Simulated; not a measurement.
# Screening in BaNaBiWO6 (F-43m)

Wanted: ε∞ of BaNaBiWO6 (F-43m) from perturbation theory, a sum over states and the RPA step of G0W0, with cost.

Method: linear response on PBE, plane waves, PAW.

Most raw output is cut from this account.

**1. Set-up**

It takes space group F-43m (No. 216, cubic). The conventional cell has a = 8.565 Å, b = 8.565 Å, c = 8.565 Å, α = 90.00°, β = 90.00°, γ = 90.00°. Nearest to Na lie 12 O at 3.04 Å. Nearest to Ba lie 12 O at 3.04 Å. Nearest to Bi lie 6 O at 2.35 Å. W has 6 O at 1.94 Å nearest. O has 1 W at 1.94 Å and 1 Bi at 2.35 Å and 2 Ba at 3.04 Å and 2 Na at 3.04 Å nearest. Farther neighbours and most contacts between anions are not listed.

Coordinates:

```cif
data_structure
_symmetry_space_group_name_H-M 'F-43m'
_symmetry_Int_Tables_number 216
_cell_length_a 8.5652
_cell_length_b 8.5652
_cell_length_c 8.5652
_cell_angle_alpha 90.000
_cell_angle_beta 90.000
_cell_angle_gamma 90.000
_cell_volume 628.37
loop_
_atom_site_label
_atom_site_type_symbol
_atom_site_symmetry_multiplicity
_atom_site_Wyckoff_symbol
_atom_site_fract_x
_atom_site_fract_y
_atom_site_fract_z
_atom_site_occupancy
Na1 Na 4 c 0.25000 0.25000 0.25000 1
Ba1 Ba 4 d 0.25000 0.25000 0.75000 1
Bi1 Bi 4 a 0.00000 0.00000 0.00000 1
W1 W 4 b 0.50000 0.00000 0.00000 1
O1 O 24 f 0.27382 0.00000 0.00000 1
```

The cell is the Materials Project's (PBE, PBE+U or r2SCAN) relaxed one; the ions were relaxed with PBE or PBE+U in the database cell. Spin-orbit coupling is left out unless a step names it.

**2. Response to a homogeneous field**

ε∞ sets how strongly the crystal screens. Perturbation theory gives it with local fields and without a sum over empty bands.

This step: dielectric response by perturbation theory, PBE, plane waves, PAW; PAW set soft_1.

input.yaml

```yaml
crystal:
  lattice:
    - [0.0, 4.28260784, 4.28260784]
    - [4.28260784, 0.0, 4.28260784]
    - [4.28260784, 4.28260784, 0.0]
  atoms:
    - { symbol: Na, position: [0.75, 0.75, 0.75] }
    - { symbol: Ba, position: [0.25, 0.25, 0.25] }
    - { symbol: Bi, position: [0.0, 0.0, 0.0] }
    - { symbol: W, position: [0.5, 0.5, 0.5] }
    - { symbol: O, position: [0.7261785325, 0.2738214675, 0.2738214675] }
    - { symbol: O, position: [0.2738214675, 0.7261785325, 0.7261785325] }
    - { symbol: O, position: [0.7261785325, 0.7261785325, 0.2738214675] }
    - { symbol: O, position: [0.2738214675, 0.2738214675, 0.7261785325] }
    - { symbol: O, position: [0.2738214675, 0.7261785325, 0.2738214675] }
    - { symbol: O, position: [0.7261785325, 0.2738214675, 0.7261785325] }
kpoints:
  mp_grid: { grid: [4, 4, 4] }
hamiltonian:
  xc: pbe
  pseudopotentials: { kind: paw, paw: { folder: soft_1 } }
scf:
  occupations: { method: fixed }
dielectric: {}
```

The run is started by

```
$ dft run input.yaml --threads 2 --pin off --max-ram 92160MiB --backend cuda --events-out ev --progress --plain --runs-dir out --devices 1 --max-vram 13GiB
```

Wall time 47 s (1 × NVIDIA H100 80GB HBM3 (shared by 6 runs) with 2 threads of AMD EPYC 7R13 (Zen 3), shared host); peak memory 1.9 GiB; 63 s of CPU time.

This step gave:

```yaml
stated_error_of_eps_infinity: 0.027
```

One over ε∞ averages 0.18, somewhat under the quarter of exact exchange in PBE0.

High-frequency dielectric tensor:

```
5.69 0.00 0.00
0.00 5.69 0.00
0.00 0.00 5.69
```

Born effective charge (e), principal values of the symmetric part by kind of site:

| atom | atoms with these values | low | middle | high | mean |
| --- | --- | --- | --- | --- | --- |
| Na1 | 1 | 1.24 | 1.24 | 1.24 | 1.24 |
| Ba2 | 1 | 2.77 | 2.77 | 2.77 | 2.77 |
| Bi3 | 1 | 6.05 | 6.05 | 6.05 | 6.05 |
| W4 | 1 | 9.17 | 9.17 | 9.17 | 9.17 |
| O5 | 6 | -6.65 | -1.69 | -1.27 | -3.20 |

In full for O5:

```
-6.65  0.00  0.00
 0.00 -1.48 -0.21
 0.00 -0.21 -1.48
```

**3. Independent-particle spectrum**

The independent-particle spectrum shows where the oscillator strength lies, before excitons and local fields.

This step: independent-particle optics on PBE, plane waves, PAW; PAW set soft_1.

Changes to input.yaml since step 2:

```diff
@@ -17,3 +17,3 @@
 kpoints:
-  mp_grid: { grid: [4, 4, 4] }
+  mp_grid: { grid: [6, 6, 6] }
 hamiltonian:
@@ -23,2 +23,4 @@
   occupations: { method: fixed }
-dielectric: {}
+  n_extra_bands: 107
+output:
+  optics: { e_range: [0, 25], de: 0.1, sigma: 0.2 }
```

Run time: 31 s. Hardware: 1 × NVIDIA H100 80GB HBM3 (shared by 6 runs) with 2 threads; peak memory 2.1 GiB; 44 s of CPU time.

This step gave:

- ε∞ without local fields (xx, yy, zz): 6.012, 6.012, 6.012
- electrons in the f-sum (xx, yy, zz): 64.06, 64.06, 64.06
- bands in the explicit sum (the static value is completed to all bands): 149

The sum gives ε∞ = 6.01 without local fields.

The ε₂, xx=yy=zz has structure finer than the step of the table below, so its rows give means over 1 eV, whole bins alone (the curve runs from 0 to 25 eV). Peaks (eV: height): 4.3: 15.6, 7.2: 4.21, 17.6: 3.61.

Independent particles, no local fields, Gaussian width 0.2 eV. Table of ε₂, xx=yy=zz by photon energy; means over each step:

photon energy (eV), ε₂, xx=yy=zz and a bar:
```
        1        0.0 
        2        0.1 
        3        1.3 ####
        4        9.1 ##############################
        5        8.3 ###########################
        6        3.2 ##########
        7        3.7 ############
        8        3.4 ###########
        9        2.6 #########
       10        2.3 ########
       11        1.7 ######
       12        1.5 #####
       13        1.2 ####
       14        1.7 ######
       15        1.2 ####
       16        1.2 ####
       17        1.9 ######
       18        2.7 #########
       19        2.0 #######
       20        1.1 ####
       21        0.8 ###
       22        0.5 ##
       23        0.4 #
       24        0.5 ##
```

The loss function, xx=yy=zz has structure finer than the step of the table below, so its rows give means over 1 eV, whole bins alone (the curve runs from 0 to 25 eV). Peaks (eV: height): 12.9: 0.719, 15.0: 0.681, 22.3: 2.55.

Independent particles, no local fields, Gaussian width 0.2 eV. Table of loss function, xx=yy=zz by photon energy; means over each step:

| photon energy (eV) | loss function, xx=yy=zz |
| --- | --- |
| 1 | 0 |
| 2 | 0.00187 |
| 3 | 0.0152 |
| 4 | 0.0372 |
| 5 | 0.127 |
| 6 | 0.303 |
| 7 | 0.217 |
| 8 | 0.277 |
| 9 | 0.373 |
| 10 | 0.430 |
| 11 | 0.545 |
| 12 | 0.519 |
| 13 | 0.557 |
| 14 | 0.409 |
| 15 | 0.569 |
| 16 | 0.373 |
| 17 | 0.267 |
| 18 | 0.368 |
| 19 | 0.490 |
| 20 | 0.838 |
| 21 | 1.24 |
| 22 | 1.93 |
| 23 | 1.46 |
| 24 | 1.08 |

Independent particles, no local fields, Gaussian width 0.2 eV. ε₁, xx=yy=zz against photon energy:

| photon energy (eV) | ε₁, xx=yy=zz |
| --- | --- |
| 0 | 5.97 |
| 1 | 6.17 |
| 2 | 7.06 |
| 3 | 8.67 |
| 4 | 14.4 |
| 5 | -0.689 |
| 6 | -0.0628 |
| 7 | 2.02 |
| 8 | 1.02 |
| 9 | 0.439 |
| 10 | 0.370 |
| 11 | 0.396 |
| 12 | 1.01 |
| 13 | 0.720 |
| 14 | 1.06 |
| 15 | 0.608 |
| 16 | 1.39 |
| 17 | 2.07 |
| 18 | -0.146 |
| 19 | -0.936 |
| 20 | -0.248 |
| 21 | -0.260 |
| 22 | -0.0497 |
| 23 | 0.364 |
| 24 | 0.442 |
| 25 | 0.481 |

**4. RPA screening from the G0W0 run**

G0W0 replaces the xc potential by the self-energy, built once from these orbitals. Only a window of levels is corrected, while the sums run over the empty bands that the input names. This step takes PAW set soft_1 files.

This step: G0W0 on PBE, plane waves, PAW; PAW set soft_1.

Changes to input.yaml since step 3:

```diff
@@ -17,3 +17,3 @@
 kpoints:
-  mp_grid: { grid: [6, 6, 6] }
+  mp_grid: { grid: [4, 4, 4] }
 hamiltonian:
@@ -23,4 +23,7 @@
   occupations: { method: fixed }
-  n_extra_bands: 107
-output:
-  optics: { e_range: [0, 25], de: 0.1, sigma: 0.2 }
+gw:
+  n_empty_bands: 861
+  ecut_chi: 180.0
+  qp_bands: [v3, c3]
+  qp_kpoints: band_edges
+  screening: { model: contour_deformation }
```

It took 56 s on 1 × NVIDIA H100 80GB HBM3 (shared by 6 runs) with 2 threads; peak memory 2.8 GiB.

Numbers from this step:

- bands summed: 903
- RPA ε∞ on this mesh (eigenvalues): 5.481, 5.481, 5.481
- plane waves in the screening matrix: 869
- G0W0 gap on the mesh: 2.951 eV
- k of the valence top: 0, 0, -0.5
- k of the conduction bottom: 0, 0, -0.5
- starting gap on the mesh: 2.013 eV
- least direct G0W0 gap on the computed points: 2.951 eV

The gap on the mesh goes from 2.01 eV to 2.95 eV, a correction of +0.94 eV. Between the two edge states, bare exchange in place of the xc potential would open the gap by 7.83 eV, and correlation takes back 6.89 eV.

Mean over the mesh in bins of 0.25 1/Å. Table of static inverse dielectric function, diagonal by length of q+G:

| length of q+G (Å⁻¹) | static inverse dielectric function, diagonal |
| --- | --- |
| 0.34 | 0.227 |
| 0.58 | 0.283 |
| 0.78 | 0.336 |
| 1.28 | 0.479 |
| 1.51 | 0.542 |
| 1.76 | 0.604 |
| 2.01 | 0.657 |
| 2.50 | 0.745 |
| 2.76 | 0.782 |
| 2.99 | 0.810 |
| 3.23 | 0.836 |
| 3.74 | 0.877 |
| 4.00 | 0.893 |
| 4.25 | 0.907 |
| 4.51 | 0.919 |
| 5.01 | 0.939 |
| 5.26 | 0.948 |
| 5.51 | 0.956 |
| 5.75 | 0.962 |
| 6.26 | 0.973 |
| 6.51 | 0.977 |
| 6.76 | 0.981 |

**5. The values together**

Times are wall times on 1 × NVIDIA H100 80GB HBM3 (shared by 6 runs) with 2 threads of AMD EPYC 7R13 (Zen 3), shared host, good to a factor of about two.

| method | mesh | ε∞, low | middle | high | mean | time |
| --- | --- | --- | --- | --- | --- | --- |
| perturbation theory (local fields and xc kernel) | 4×4×4 (response on 216 points) | 5.69 | 5.69 | 5.69 | 5.69 | 47 s |
| sum over states (no local fields) | 6×6×6 | 6.01 | 6.01 | 6.01 | 6.01 | 31 s |
| RPA with local fields, on the GW mesh | 4×4×4 | 5.48 | 5.48 | 5.48 | 5.48 | 56 s |

**6. Summary of results**

- perturbation theory (local fields and xc kernel): 5.69, 5.69, 5.69
- sum over states (no local fields): 6.01, 6.01, 6.01
- RPA with local fields, on the GW mesh: 5.48, 5.48, 5.48

What this shows: Mean Born effective charge: Na1 1.24, Ba2 2.77, Bi3 6.05, W4 9.17, O5 -3.20 e. The most distinct maxima of the ε₂, xx=yy=zz lie at 4.3, 7.2 and 17.6 eV, the highest at 4.3 eV. Distinct peaks of the loss function, xx=yy=zz stand at 12.9, 15.0 and 22.3 eV; the one at 22.3 eV is strongest. The sum without local fields gives 6.01 in the mean against 5.69 by perturbation theory; local fields lower ε∞ and the xc kernel gives part of it back, though the sum also carries the error of its own mesh. The RPA values on the 4×4×4 mesh average 0.96 times those of perturbation theory (means 5.48 and 5.69). Without the xc kernel RPA should lie a little lower, as the mean does. Ions are clamped, so the lattice part of the static constant is not in these numbers.

[Paths, hosts, dates, memory and timing lines, banners, echoed tables and standing remarks are left out of the program output.]

[Logs are printed without paths, hosts, clocks, repeated set-up lines and the standing remarks that a program may print on its own settings, such as how far it seeks lower states.]

[Runs of the session that timed out or met a known fault of the program may be left out.]

[Cells called generated may have been cut or substituted from an entry of the Crystallography Open Database or the Materials Project.]

[Hosts, paths, dates, database ids (printed as entryN), source tags and the programs' standing remarks are cut or masked in the printed files.]
